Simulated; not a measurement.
A run for the program: R-wB97M-V/def2-TZVPP on ClHSeTe (SMILES Cl[Te][SeH]), a point of a torsion scan. Elements past Kr take the def2 small-core potentials; no spin–orbit coupling.

Input for the program:
```yaml
crystal:
  periodic: [false, false, false]
  atoms:
    - {symbol: Cl, position_ang: [2.05900425, -0.78275494, 0.28546777]}
    - {symbol: Te, position_ang: [0.89328585, 1.18634202, -0.22281356]}
    - {symbol: Se, position_ang: [-1.40645446, 0.43276485, 0.32748385]}
    - {symbol: H, position_ang: [-1.20988087, 0.12238147, 1.72817182]}
basis:
  gaussian:
    orbitals: def2-TZVPP
hamiltonian:
  xc: {name: wB97M-V}
scf: {lower_state_search: off}
```

The log:

```
WARN dft: RAYON_NUM_THREADS=1 ignored (pool sized by the plan → 1); use --threads N
Functional definition: wB97M-V
these checks for a lower state are left out or cut short: stability, starts, cluster_reference, orbital_swaps, neighbouring_geometries, increment
integrals: 0.12 GiB planned
1175 factors; their error is unknown
integrals: 0.15 GiB planned
200 factors; integrals over basis functions are off by at most 8.2e-5 eV
mean field: 0.99 GiB planned
mean field evaluation 1: about -85177.2576 eV, gradient 1.6e1 eV
mean field evaluation 2: about -85177.6063 eV, gradient 1.3e1 eV
mean field evaluation 4: about -85177.9731 eV, gradient 5.6e-1 eV
mean field evaluation 8: about -85178.2667 eV, gradient 4.6e-1 eV
mean field evaluation 16: about -85178.2669 eV, gradient 3.8e-4 eV
mean field -85178.26691250 eV, -3130.2435731315 hartree, gradient 5.5e-6 eV, S^2 0.000000; 0 other end points of the search recorded, 0 dependent functions left out
reference -85178.26695151 eV, -3130.2435745651 hartree; 38, 38 occupied and 116, 116 virtual orbitals, 1175 factors
Total energy: -85178.26695151 eV, -3130.2435745651 hartree
Checks for a lower state left out: stability, starts, cluster_reference, orbital_swaps, neighbouring_geometries, increment
```

Self-consistency was reached.

Cost: about 7 core-seconds (a rough figure).
